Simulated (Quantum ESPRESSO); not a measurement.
Output of a Quantum ESPRESSO run (abridged):

```
     G-vector sticks info
     --------------------
     sticks:   dense  smooth     PW     G-vecs:    dense   smooth      PW
     Sum         769     769    237                14053    14053    2389

     bravais-lattice index     =            7
     lattice parameter (alat)  =       6.1600  a.u.
     unit-cell volume          =     178.0087 (a.u.)^3
     number of atoms/cell      =            1
     number of atomic types    =            1
     number of electrons       =        13.00
     number of Kohn-Sham states=           11
     kinetic-energy cutoff     =      70.0000  Ry
     charge density cutoff     =     280.0000  Ry
     scf convergence threshold =      1.0E-11
     mixing beta               =       0.5000
     number of iterations used =            8  plain     mixing
     Exchange-correlation= PBE
                           (   1   4   3   4   0   0   0)

     crystal axes: (cart. coord. in units of alat)
               a(1) = (   0.500000  -0.500000   0.761538 )
               a(2) = (   0.500000   0.500000   0.761538 )
               a(3) = (  -0.500000  -0.500000   0.761538 )

     reciprocal axes: (cart. coord. in units 2 pi/alat)
               b(1) = (  1.000000 -1.000000  0.000000 )
               b(2) = (  0.000000  1.000000  0.656566 )
               b(3) = ( -1.000000  0.000000  0.656566 )

     ./In.upf
     Pseudo is Norm-conserving + core correction, Zval = 13.0
     Using radial grid of 1964 points,  6 beta functions with:

     atomic species   valence    mass     pseudopotential
     In               13.00   114.81800     In( 1.00)

     16 Sym. Ops., with inversion, found

   Cartesian axes

     site n.     atom                  positions (alat units)
         1        In     tau(   1) = (   0.0000000   0.0000000   0.0000000  )

     number of k points=    40  Fermi-Dirac smearing, width (Ry)=  0.0073
                       cart. coord. in units 2pi/alat
        k(    1) = (   0.0000000   0.0000000   0.0000000), wk =   0.0058309
        k(    2) = (  -0.1428571   0.0000000   0.0937951), wk =   0.0466472
        k(    3) = (  -0.2857143   0.0000000   0.1875902), wk =   0.0466472
   [... 37 lines left out ...]

     Dense  grid:    14053 G-vectors     FFT dimensions: (  36,  36,  36)

     Initial potential from superposition of free atoms

     starting charge      12.9961, renormalised to      13.0000

     Self-consistent Calculation

     iteration #  1     ecut=    70.00 Ry     beta= 0.50
     Davidson diagonalization with overlap
     ethr =  1.00E-02,  avg # of iterations =  3.8

     Threshold (ethr) on eigenvalues was too large:
     Diagonalizing with lowered threshold

     Davidson diagonalization with overlap
     ethr =  4.76E-05,  avg # of iterations =  4.6

     total energy              =    -132.90336772 Ry
     estimated scf accuracy    <       0.00651337 Ry

     iteration #  2     ecut=    70.00 Ry     beta= 0.50
     Davidson diagonalization with overlap
     ethr =  5.01E-05,  avg # of iterations =  2.0

     total energy              =    -132.90428193 Ry
     estimated scf accuracy    <       0.00050021 Ry

     iteration #  3     ecut=    70.00 Ry     beta= 0.50
     Davidson diagonalization with overlap
     c_bands:  1 eigenvalues not converged
     ethr =  3.85E-06,  avg # of iterations =  3.1

     total energy              =    -132.90432333 Ry
     estimated scf accuracy    <       0.00007202 Ry

   [... 3 blocks of this kind left out ...]

     iteration #  7     ecut=    70.00 Ry     beta= 0.50
     Davidson diagonalization with overlap
     ethr =  6.66E-11,  avg # of iterations =  2.0

     total energy              =    -132.90432984 Ry
     estimated scf accuracy    <          3.7E-10 Ry

     iteration #  8     ecut=    70.00 Ry     beta= 0.50
     Davidson diagonalization with overlap
     ethr =  2.86E-12,  avg # of iterations =  3.2

     End of self-consistent calculation

          k = 0.0000 0.0000 0.0000 (  1769 PWs)   bands (ev):

    -4.3176  -4.2069  -4.2069  -4.1277  -4.0340   0.9289  20.8949  20.8949
    21.0580  22.2097  24.2829

          k =-0.1429 0.0000 0.0938 (  1776 PWs)   bands (ev):

    -4.2924  -4.2116  -4.1800  -4.1143  -4.0429   1.3756  17.1504  20.0867
    20.4367  21.8798  24.1479

   [... 38 blocks of this kind left out ...]

     the Fermi energy is    10.2836 ev

!    total energy              =    -132.90432984 Ry
     estimated scf accuracy    <          2.0E-12 Ry
     smearing contrib. (-TS)   =      -0.00129455 Ry
     internal energy E=F+TS    =    -132.90303529 Ry

     The total energy is F=E-TS. E is the sum of the following terms:
     one-electron contribution =     -33.69463300 Ry
     hartree contribution      =      27.62403150 Ry
     xc contribution           =     -40.07148217 Ry
     ewald contribution        =     -86.76095161 Ry

     convergence has been achieved in   8 iterations

     Forces acting on atoms (cartesian axes, Ry/au):

     atom    1 type  1   force =     0.00000000    0.00000000    0.00000000

     Total force =     0.000000     Total SCF correction =     0.000000

          total   stress  (Ry/bohr**3)                   (kbar)     P=       12.10
   0.00006967  -0.00000000   0.00000000           10.25       -0.00        0.00
  -0.00000000   0.00006967  -0.00000000           -0.00       10.25       -0.00
   0.00000000  -0.00000000   0.00010745            0.00       -0.00       15.81

   JOB DONE.
```

**Question.** What input produced this log?

**Answer.** Other spellings and defaults could give the same log, and not every line can be read from it. The input that was run (DFT, PBE, plane waves, PseudoDojo standard norm-conserving (PBE) pseudopotentials):

```fortran
&CONTROL
 calculation = 'scf'
 prefix = 'in'
 outdir = './tmp/'
 pseudo_dir = './'
 tprnfor = .true.
 tstress = .true.
/
&SYSTEM
 ibrav = 7
 celldm(1) = 6.1600347347
 celldm(3) = 1.523076923077
 nat = 1
 ntyp = 1
 ecutwfc = 70
 occupations = 'smearing'
 smearing = 'fermi-dirac'
 degauss = 0.0073499
/
&ELECTRONS
 conv_thr = 1.0e-11
 mixing_beta = 0.5
/
ATOMIC_SPECIES
In   114.8180  In.upf
ATOMIC_POSITIONS {crystal}
In    0.0000000000    0.0000000000    0.0000000000
K_POINTS {automatic}
7 7 7  0 0 0
```

The starting cell has typed, rounded lattice constants, without a prior relaxation at this level. Its lattice was rescaled by up to half a per cent.
